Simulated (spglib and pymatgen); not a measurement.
# Lu6MnSb2 in P-62m

Space group P-62m (No. 189); a = b = 7.922 Å, c = 4.247 Å, α = β = 90.00°, γ = 120.00°

```
atom  site  symmetry       x       y       z
----  ----  --------  ------  ------  ------
Lu      3g       m2m  0.7630  0.7630  0.5000
Lu      3f       m2m  0.0000  0.6041  0.0000
Mn      1a      -62m  0.0000  0.0000  0.0000
Sb      2d      -6..  0.3333  0.6667  0.5000
```

Problem. What layers does a cut along (001) meet, and what is the surface unit cell?

Solution. Surface mesh 7.922 Å × 7.922 Å, angle 120.0°, area 54.36 Å². The stacking repeats (up to a lateral shift) every 4.247 Å. Layers (atoms within 0.1 Å grouped), per mesh:

```csv
layer,height (Å),atoms,gap to next (Å)
1,0.00,Lu3 Sb2,2.12
2,2.12,Lu3 Mn,2.12
```

Coordinates from mp-1206042 of the Materials Project (computed, not measured). Worked out with spglib and pymatgen to 0.01 Å.
